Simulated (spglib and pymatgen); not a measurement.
## Na$_{2}$FeNiF$_{7}$ in Imm2

Space group Imm2 (No. 44); a = 7.302 Å, b = 10.432 Å, c = 7.565 Å, α = β = γ = 90.00°

```csv
atom,site,symmetry,x,y,z
Na,4c,.m.,0.2496,0.0000,0.5101
Na,4d,m..,0.0000,0.2463,0.2509
Fe,4d,m..,0.0000,0.2501,0.7522
Ni,4c,.m.,0.2505,0.0000,0.0018
F,8e,1,0.3005,0.3656,0.3160
F,4d,m..,0.0000,0.1573,0.5232
F,2b,mm2,0.0000,0.5000,0.3991
F,8e,1,0.3010,0.1347,0.1869
F,4d,m..,0.5000,0.1587,0.4820
F,2a,mm2,0.0000,0.0000,0.1033
```

### Question
Generate every atomic position in the conventional cell.

### Answer
44 atoms, in fractional coordinates:

```
atom       x       y       z
----  ------  ------  ------
Na    0.2496  0.0000  0.5101
Na    0.2504  0.5000  0.0101
Na    0.7496  0.5000  0.0101
Na    0.7504  0.0000  0.5101
Na    0.0000  0.2463  0.2509
Na    0.0000  0.7537  0.2509
Na    0.5000  0.2537  0.7509
Na    0.5000  0.7463  0.7509
Fe    0.0000  0.2500  0.7522
Fe    0.0000  0.7500  0.7522
Fe    0.5000  0.2500  0.2522
Fe    0.5000  0.7500  0.2522
Ni    0.2495  0.5000  0.5018
Ni    0.2505  0.0000  0.0018
Ni    0.7495  0.0000  0.0018
Ni    0.7505  0.5000  0.5018
F     0.1995  0.1344  0.8160
F     0.1995  0.8656  0.8160
F     0.3005  0.3656  0.3160
F     0.3005  0.6344  0.3160
F     0.6995  0.3656  0.3160
F     0.6995  0.6344  0.3160
F     0.8005  0.1344  0.8160
F     0.8005  0.8656  0.8160
F     0.0000  0.1573  0.5232
F     0.0000  0.8427  0.5232
F     0.5000  0.3427  0.0232
F     0.5000  0.6573  0.0232
F     0.0000  0.5000  0.3991
F     0.5000  0.0000  0.8991
F     0.1990  0.3653  0.6869
F     0.1990  0.6347  0.6869
F     0.3010  0.1347  0.1869
F     0.3010  0.8653  0.1869
F     0.6990  0.1347  0.1869
F     0.6990  0.8653  0.1869
F     0.8010  0.3653  0.6869
F     0.8010  0.6347  0.6869
F     0.0000  0.3413  0.9820
F     0.0000  0.6587  0.9820
F     0.5000  0.1587  0.4820
F     0.5000  0.8413  0.4820
F     0.0000  0.0000  0.1033
F     0.5000  0.5000  0.6033
```

The structure is the DFT-relaxed one (GGA, GGA+U or r2SCAN) of Materials Project entry mp-561395. Worked out with spglib and pymatgen to 0.01 Å.
